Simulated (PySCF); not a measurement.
Gas-phase reaction: SiF₄ = Si + 2 F₂

Method: PySCF energies plus ideal-gas RRHO corrections (1 bar). Table values come from the NASA 1993 polynomials. † marks an energy on the PBE0/def2-TZVP geometry and frequencies; other levels use their own. MP2 and CCSD(T) freeze the core. 6-31G* has spherical d functions here. Open shells (unrestricted): Si (multiplicity 3, electronic degeneracy 9); the rest are closed-shell singlets. Spin-orbit splitting is ignored; it lowers the true energy and changes the entropy of Si. B3LYP is the form with VWN-RPA correlation. MP2 isn't extrapolated to the basis-set limit; its ΔH°(298 K) is 1993.1 kJ in def2-SVP and 2115.9 kJ in def2-TZVPP. CCSD(T) isn't extrapolated to the basis-set limit; its ΔH°(298 K) is 1901.2 kJ in def2-SVP and 2028.3 kJ in def2-TZVPP. The harmonic model lacks anharmonicity and excited electronic states, which grow with temperature; levels with a mode under 35 cm⁻¹ are left out.

| level | ΔH°(298 K), kJ | minus table | ΔG°(1400 K), kJ |
|---|---|---|---|
| table | 2065.0 | - | 1657.3 |
| B3LYP/6-31G* | 1928.8 | -136.2 | 1526.5 |
| BLYP/def2-TZVP† | 1922.8 | -142.2 | 1521.1 |
| CCSD(T)/def2-TZVPP† | 2028.3 | -36.7 | 1626.6 |
| MP2/def2-TZVPP† | 2115.9 | 50.9 | 1714.3 |
| PBE0/def2-TZVP | 2010.0 | -55.0 | 1608.4 |
| r2SCAN/def2-TZVP† | 2041.2 | -23.8 | 1639.5 |
| LDA/def2-TZVP† | 2070.5 | 5.5 | 1668.8 |
| ωB97M-V/def2-TZVP† | 2044.1 | -20.9 | 1642.5 |
| ωB97X-V/def2-TZVP† | 2040.0 | -25.0 | 1638.3 |
